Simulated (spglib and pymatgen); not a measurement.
# NdCoGe$_{3}$: one structure

NdCoGe₃: tetragonal, a = 4.2915 Å, b = 4.2915 Å, c = 9.8177 Å, α = 90.00°, β = 90.00°, γ = 90.00°.

Problem. Give the spacings of the planes (0 2 -1) and (2 1 -2) and the angle between them.

Solution. d(0 2 -1) = 2.096 Å, d(2 1 -2) = 1.787 Å, angle between normals 61.0°; both lie in the zone [-3 -2 -4].

Problem. Compute d for (-1 3 -1) and (122) and their interplanar angle.

Solution. d(-1 3 -1) = 1.344 Å, d(122) = 1.787 Å, angle between normals 53.0°; both lie in the zone [8 1 -5].

Problem. Compute d for (101) and (221) and their interplanar angle.

Solution. d(101) = 3.932 Å, d(221) = 1.499 Å, angle between normals 45.5°; both lie in the zone [-2 1 2].

Structure: Materials Project mp-14625, relaxed with DFT. Worked out with spglib and pymatgen to 0.01 Å.
